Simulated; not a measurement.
Input file for the program: R-B3LYP-D3(BJ)/def2-TZVP on C3H11As (a complex).

Input for the program:
```yaml
crystal:
  periodic: [false, false, false]
  atoms:
    - {symbol: As, position_ang: [-0.25298404, -0.11771645, -0.15528994]}
    - {symbol: H, position_ang: [-0.19001193, -0.01438558, -1.64371380]}
    - {symbol: H, position_ang: [0.83916030, -1.13623327, -0.19286707]}
    - {symbol: H, position_ang: [0.77909645, 0.95871097, -0.05285313]}
    - {symbol: C, position_ang: [0.63202386, -0.82712623, 4.64397827]}
    - {symbol: C, position_ang: [0.14980078, -0.28359417, 3.30570742]}
    - {symbol: C, position_ang: [-0.69018363, 0.97470120, 3.47318060]}
    - {symbol: H, position_ang: [1.22869279, -1.72526309, 4.50287166]}
    - {symbol: H, position_ang: [1.24150637, -0.08684482, 5.15816220]}
    - {symbol: H, position_ang: [-0.21494968, -1.07382759, 5.28072868]}
    - {symbol: H, position_ang: [-0.44498529, -1.04888052, 2.79462205]}
    - {symbol: H, position_ang: [1.01391888, -0.05885167, 2.67016095]}
    - {symbol: H, position_ang: [-1.02494771, 1.33912750, 2.50054050]}
    - {symbol: H, position_ang: [-1.56596588, 0.76986277, 4.08491004]}
    - {symbol: H, position_ang: [-0.11112122, 1.75942534, 3.95520891]}
basis:
  gaussian:
    orbitals: def2-TZVP
hamiltonian:
  xc: b3lyp
  dispersion: d3bj
relax: {f_tol: 0.004, max_steps: 120}
scf: {lower_state_search: off}
```

Program output:

```
Functional definition: B3LYP
[...]
these checks for a lower state are left out or cut short: stability, starts, cluster_reference, orbital_swaps, neighbouring_geometries, increment
integrals: 0.13 GiB planned
1440 factors; their error is unknown
mean field: 1.16 GiB planned
mean field evaluation 1: about -64122.9022 eV, gradient 7.0e1 eV
mean field evaluation 2: about -64114.1575 eV, gradient 8.9e1 eV
mean field evaluation 4: about -64134.2745 eV, gradient 3.5e0 eV
mean field evaluation 8: about -64134.4750 eV, gradient 1.9e-1 eV
mean field evaluation 16: about -64134.4751 eV, gradient 7.3e-4 eV
mean field -64134.47506340 eV, -2356.8984866715 hartree, gradient 3.2e-6 eV, S^2 0.000000; 0 other end points of the search recorded, 0 dependent functions left out
the calculation of the forces begins
reference -64134.47539620 eV, -2356.8984989015 hartree; 31, 31 occupied and 176, 176 virtual orbitals, 1440 factors
relax step   1: F+E_penalty+E_count = -64134.93327418 eV  Δ(F+E_penalty+E_count) = +0.000e0 eV  max|allowed force component| = 6.775e-1 eV/Å  Δτ_max = 0.0000 Å  (18 SCF iters, accepted)
these checks for a lower state are left out or cut short: stability, starts, cluster_reference, orbital_swaps, neighbouring_geometries, increment
integrals: 0.13 GiB planned
1440 factors; their error is unknown
mean field: 1.15 GiB planned
mean field -64134.55197369 eV, -2356.9013130726 hartree, gradient 2.3e-6 eV, S^2 0.000000; 0 other end points of the search recorded, 0 dependent functions left out
the calculation of the forces begins
reference -64134.55231258 eV, -2356.9013255263 hartree; 31, 31 occupied and 176, 176 virtual orbitals, 1440 factors
relax step   2: F+E_penalty+E_count = -64134.98982292 eV  Δ(F+E_penalty+E_count) = -5.655e-2 eV  max|allowed force component| = 2.472e-1 eV/Å  Δτ_max = 0.1938 Å  (19 SCF iters, accepted)
these checks for a lower state are left out or cut short: stability, starts, cluster_reference, orbital_swaps, neighbouring_geometries, increment
integrals: 0.13 GiB planned
1440 factors; their error is unknown
mean field: 1.15 GiB planned
mean field evaluation 32: about -64134.5631 eV, gradient 6.1e-1 eV
mean field -64134.56355162 eV, -2356.9017385534 hartree, gradient 2.2e-6 eV, S^2 0.000000; 0 other end points of the search recorded, 0 dependent functions left out
the calculation of the forces begins
reference -64134.56389156 eV, -2356.9017510462 hartree; 31, 31 occupied and 176, 176 virtual orbitals, 1440 factors
relax step   3: F+E_penalty+E_count = -64134.99794103 eV  Δ(F+E_penalty+E_count) = -8.118e-3 eV  max|allowed force component| = 6.453e-2 eV/Å  Δτ_max = 0.0515 Å  (20 SCF iters, accepted)
these checks for a lower state are left out or cut short: stability, starts, cluster_reference, orbital_swaps, neighbouring_geometries, increment
integrals: 0.13 GiB planned
1440 factors; their error is unknown
mean field: 1.15 GiB planned
mean field -64134.56376485 eV, -2356.9017463895 hartree, gradient 2.2e-6 eV, S^2 0.000000; 0 other end points of the search recorded, 0 dependent functions left out
the calculation of the forces begins
reference -64134.56410481 eV, -2356.9017588830 hartree; 31, 31 occupied and 176, 176 virtual orbitals, 1440 factors
relax step   4: F+E_penalty+E_count = -64134.99840302 eV  Δ(F+E_penalty+E_count) = -4.620e-4 eV  max|allowed force component| = 1.751e-2 eV/Å  Δτ_max = 0.0075 Å  (21 SCF iters, accepted)
these checks for a lower state are left out or cut short: stability, starts, cluster_reference, orbital_swaps, neighbouring_geometries, increment
integrals: 0.13 GiB planned
1440 factors; their error is unknown
mean field: 1.15 GiB planned
mean field -64134.56466941 eV, -2356.9017796315 hartree, gradient 2.2e-6 eV, S^2 0.000000; 0 other end points of the search recorded, 0 dependent functions left out
the calculation of the forces begins
reference -64134.56500888 eV, -2356.9017921069 hartree; 31, 31 occupied and 176, 176 virtual orbitals, 1440 factors
relax step   5: F+E_penalty+E_count = -64134.99939948 eV  Δ(F+E_penalty+E_count) = -9.965e-4 eV  max|allowed force component| = 5.265e-2 eV/Å  Δτ_max = 0.0473 Å  (19 SCF iters, accepted)
these checks for a lower state are left out or cut short: stability, starts, cluster_reference, orbital_swaps, neighbouring_geometries, increment
integrals: 0.13 GiB planned
1440 factors; their error is unknown
mean field: 1.15 GiB planned
mean field -64134.56233594 eV, -2356.9016938781 hartree, gradient 3.0e-6 eV, S^2 0.000000; 0 other end points of the search recorded, 0 dependent functions left out
the calculation of the forces begins
reference -64134.56267344 eV, -2356.9017062810 hartree; 31, 31 occupied and 176, 176 virtual orbitals, 1440 factors
relax step   6: F+E_penalty+E_count = -64134.99961614 eV  Δ(F+E_penalty+E_count) = -2.167e-4 eV  max|allowed force component| = 1.964e-1 eV/Å  Δτ_max = 0.1912 Å  (18 SCF iters, accepted)
these checks for a lower state are left out or cut short: stability, starts, cluster_reference, orbital_swaps, neighbouring_geometries, increment
integrals: 0.13 GiB planned
1440 factors; their error is unknown
mean field: 1.15 GiB planned
mean field evaluation 64: about -64134.5635 eV, gradient 2.3e-6 eV
mean field -64134.56346204 eV, -2356.9017352614 hartree, gradient 2.3e-6 eV, S^2 0.000000; 0 other end points of the search recorded, 0 dependent functions left out
the calculation of the forces begins
reference -64134.56379894 eV, -2356.9017476425 hartree; 31, 31 occupied and 176, 176 virtual orbitals, 1440 factors
relax step   7: F+E_penalty+E_count = -64135.00201351 eV  Δ(F+E_penalty+E_count) = -2.397e-3 eV  max|allowed force component| = 1.393e-2 eV/Å  Δτ_max = 0.0261 Å  (20 SCF iters, accepted)
these checks for a lower state are left out or cut short: stability, starts, cluster_reference, orbital_swaps, neighbouring_geometries, increment
integrals: 0.13 GiB planned
1440 factors; their error is unknown
mean field: 1.15 GiB planned
mean field -64134.56297181 eV, -2356.9017172460 hartree, gradient 2.2e-6 eV, S^2 0.000000; 0 other end points of the search recorded, 0 dependent functions left out
the calculation of the forces begins
reference -64134.56330863 eV, -2356.9017296237 hartree; 31, 31 occupied and 176, 176 virtual orbitals, 1440 factors
relax step   8: F+E_penalty+E_count = -64135.00209137 eV  Δ(F+E_penalty+E_count) = -7.786e-5 eV  max|allowed force component| = 2.908e-3 eV/Å  Δτ_max = 0.0127 Å  (20 SCF iters, accepted)
these checks for a lower state are left out or cut short: stability, starts, cluster_reference, orbital_swaps, neighbouring_geometries, increment
integrals: 0.13 GiB planned
1440 factors; their error is unknown
mean field: 1.15 GiB planned
mean field -64134.56206982 eV, -2356.9016840983 hartree, gradient 2.2e-6 eV, S^2 0.000000; 0 other end points of the search recorded, 0 dependent functions left out
the calculation of the forces begins
reference -64134.56240659 eV, -2356.9016964743 hartree; 31, 31 occupied and 176, 176 virtual orbitals, 1440 factors
relax step   9: F+E_penalty+E_count = -64135.00213289 eV  Δ(F+E_penalty+E_count) = -4.152e-5 eV  max|allowed force component| = 2.544e-2 eV/Å  Δτ_max = 0.0340 Å  (19 SCF iters, accepted)
these checks for a lower state are left out or cut short: stability, starts, cluster_reference, orbital_swaps, neighbouring_geometries, increment
integrals: 0.13 GiB planned
1440 factors; their error is unknown
mean field: 1.15 GiB planned
mean field -64134.56256569 eV, -2356.9017023213 hartree, gradient 2.2e-6 eV, S^2 0.000000; 0 other end points of the search recorded, 0 dependent functions left out
the calculation of the forces begins
reference -64134.56290256 eV, -2356.9017147010 hartree; 31, 31 occupied and 176, 176 virtual orbitals, 1440 factors
relax step  10: F+E_penalty+E_count = -64135.00219120 eV  Δ(F+E_penalty+E_count) = -5.831e-5 eV  max|allowed force component| = 1.149e-2 eV/Å  Δτ_max = 0.0065 Å  (21 SCF iters, accepted)
these checks for a lower state are left out or cut short: stability, starts, cluster_reference, orbital_swaps, neighbouring_geometries, increment
integrals: 0.13 GiB planned
1440 factors; their error is unknown
mean field: 1.15 GiB planned
mean field -64134.56267270 eV, -2356.9017062538 hartree, gradient 2.2e-6 eV, S^2 0.000000; 0 other end points of the search recorded, 0 dependent functions left out
the calculation of the forces begins
reference -64134.56300958 eV, -2356.9017186340 hartree; 31, 31 occupied and 176, 176 virtual orbitals, 1440 factors
relax step  11: F+E_penalty+E_count = -64135.00222383 eV  Δ(F+E_penalty+E_count) = -3.263e-5 eV  max|allowed force component| = 1.032e-3 eV/Å  Δτ_max = 0.0076 Å  (21 SCF iters, accepted)
these checks for a lower state are left out or cut short: stability, starts, cluster_reference, orbital_swaps, neighbouring_geometries, increment
integrals: 0.13 GiB planned
1440 factors; their error is unknown
mean field: 1.15 GiB planned
mean field evaluation 96: about -64134.5628 eV, gradient 3.5e-4 eV
mean field -64134.56280411 eV, -2356.9017110829 hartree, gradient 2.2e-6 eV, S^2 0.000000; 0 other end points of the search recorded, 0 dependent functions left out
the calculation of the forces begins
reference -64134.56314105 eV, -2356.9017234653 hartree; 31, 31 occupied and 176, 176 virtual orbitals, 1440 factors
relax step  12: F+E_penalty+E_count = -64135.00223818 eV  Δ(F+E_penalty+E_count) = -1.436e-5 eV  max|allowed force component| = 4.371e-3 eV/Å  Δτ_max = 0.0108 Å  (20 SCF iters, accepted)
these checks for a lower state are left out or cut short: stability, starts, cluster_reference, orbital_swaps, neighbouring_geometries, increment
integrals: 0.13 GiB planned
1440 factors; their error is unknown
mean field: 1.15 GiB planned
mean field -64134.56288848 eV, -2356.9017141835 hartree, gradient 2.2e-6 eV, S^2 0.000000; 0 other end points of the search recorded, 0 dependent functions left out
the calculation of the forces begins
reference -64134.56322547 eV, -2356.9017265677 hartree; 31, 31 occupied and 176, 176 virtual orbitals, 1440 factors
relax step  13: F+E_penalty+E_count = -64135.00224387 eV  Δ(F+E_penalty+E_count) = -5.691e-6 eV  max|allowed force component| = 3.340e-3 eV/Å  Δτ_max = 0.0077 Å  (21 SCF iters, accepted)
Total energy: -64135.00258086 eV, -2356.9178725806 hartree
Atom 0 at    -0.337823    -0.141486    -0.373117 Å, force    -0.003340    -0.002996    -0.000224 eV/Å
Atom 1 at     0.044296     0.014135    -1.842033 Å, force    -0.000230     0.000699    -0.001305 eV/Å
Atom 2 at     0.728805    -1.207036    -0.149159 Å, force     0.000766    -0.000340     0.001043 eV/Å
Atom 3 at     0.608537     0.975186     0.051193 Å, force     0.002955     0.002715     0.000631 eV/Å
Atom 4 at     0.650538    -0.833469     4.665073 Å, force     0.000449    -0.000402     0.002323 eV/Å
Atom 5 at     0.161195    -0.274925     3.331622 Å, force     0.000449    -0.000161     0.000437 eV/Å
Atom 6 at    -0.683873     0.985506     3.491712 Å, force    -0.001120     0.001199     0.001851 eV/Å
Atom 7 at     1.252848    -1.733328     4.526642 Å, force    -0.000061     0.000037    -0.000116 eV/Å
Atom 8 at     1.262911    -0.100253     5.195915 Å, force    -0.000169     0.000045    -0.001028 eV/Å
Atom 9 at    -0.190258    -1.091009     5.313943 Å, force    -0.000123     0.000212    -0.001065 eV/Å
Atom 10 at    -0.422092    -1.039169     2.809394 Å, force    -0.000643    -0.001047    -0.000345 eV/Å
Atom 11 at     1.022047    -0.057892     2.692188 Å, force     0.001328    -0.000074    -0.000542 eV/Å
Atom 12 at    -1.031472     1.360872     2.527704 Å, force    -0.000788     0.001171    -0.000761 eV/Å
Atom 13 at    -1.564124     0.790179     4.109101 Å, force    -0.000198    -0.000727    -0.000489 eV/Å
Atom 14 at    -0.112484     1.781795     3.975172 Å, force     0.000725    -0.000329    -0.000409 eV/Å
Dipole moment:     0.044520    -0.006607    -0.016614 e Å
Checks for a lower state left out: stability, starts, cluster_reference, orbital_swaps, neighbouring_geometries, increment
```

The run converged.

Cost: very roughly 70 core-seconds.
